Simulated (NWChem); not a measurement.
System: C2H5NOSi; SMILES C1=N[SiH2]CO1

```xyz
10

C      0.9097     1.0461     0.0000
N      1.3321    -0.1551     0.0000
Si    -0.0807    -1.2046     0.0000
C     -1.3033     0.2827     0.0000
O     -0.3965     1.4298     0.0000
H      1.5565     1.9253     0.0000
H     -0.1722    -2.0650     1.2081
H     -0.1722    -2.0650    -1.2081
H     -1.9364     0.3713    -0.8876
H     -1.9364     0.3713     0.8876
```
Atoms are numbered in this order, from 1.

Program: NWChem. Medium grid unless said otherwise, to which SCAN and Minnesota functionals are sensitive. The geometry was optimised at B3LYP/6-31G* (spherical d). Total energies of different functionals are on different scales.

```csv
level,energy (Ha),highest occupied level (eV),orbital gap (eV),dipole (D)
PBE/def2-TZVP,-498.3844,-6.45,5.26,1.81
B3LYP/def2-TZVP,-498.8016,-7.63,7.27,1.84
PBE0/def2-TZVP,-498.4182,-7.87,7.76,1.83
Hartree-Fock/def2-TZVP,-496.9832,-10.98,14.08,1.88
"LDA (Slater exchange, VWN5)/def2-TZVP",-495.9273,-6.60,5.16,1.88
r2SCAN/def2-TZVP,-498.6397,-6.75,5.80,1.84
```
